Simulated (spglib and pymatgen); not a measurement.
Data:

```cif
data_Cu2HgSe4Sn
_chemical_formula_sum 'Cu2 Sn1 Hg1 Se4'
_space_group_name_H-M_alt 'P 1'
_space_group_IT_number 1
_cell_length_a 7.16347
_cell_length_b 7.16347
_cell_length_c 7.16347
_cell_angle_alpha 131.103
_cell_angle_beta 131.103
_cell_angle_gamma 71.650
loop_
_space_group_symop_operation_xyz
  'x, y, z'
loop_
_atom_site_label
_atom_site_type_symbol
_atom_site_fract_x
_atom_site_fract_y
_atom_site_fract_z
_atom_site_occupancy
Cu1 Cu 0.75000 0.25000 0.50000 1
Cu2 Cu 0.25000 0.75000 0.50000 1
Sn1 Sn 0.50000 0.50000 0.00000 1
Hg1 Hg 0.00000 0.00000 0.00000 1
Se1 Se 0.39988 0.39988 0.51452 1
Se2 Se 0.60012 0.11464 0.00000 1
Se3 Se 0.88536 0.88536 0.48548 1
Se4 Se 0.11464 0.60012 0.00000 1
```

**Question.** What is the symmetry of this crystal? Give space group, standard cell and sites.

**Answer.** Tetragonal, point group -42m, Pearson symbol tI16; the primitive cell holds 8 atoms. Sites, in one of the equivalent choices of origin:

Space group I-42m (No. 121); a = b = 5.930 Å, c = 11.616 Å, α = β = γ = 90.00°

| atom | site | symmetry | x | y | z |
|---|---|---|---|---|---|
| Cu | 4d | -4.. | 0.0000 | 0.5000 | 0.2500 |
| Sn | 2b | -42m | 0.0000 | 0.0000 | 0.5000 |
| Hg | 2a | -42m | 0.0000 | 0.0000 | 0.0000 |
| Se | 8i | ..m | 0.2573 | 0.2573 | 0.1426 |

The structure is the DFT-relaxed one (GGA, GGA+U or r2SCAN) of Materials Project entry mp-16566. (spglib and pymatgen; tolerance 0.01 Å.)
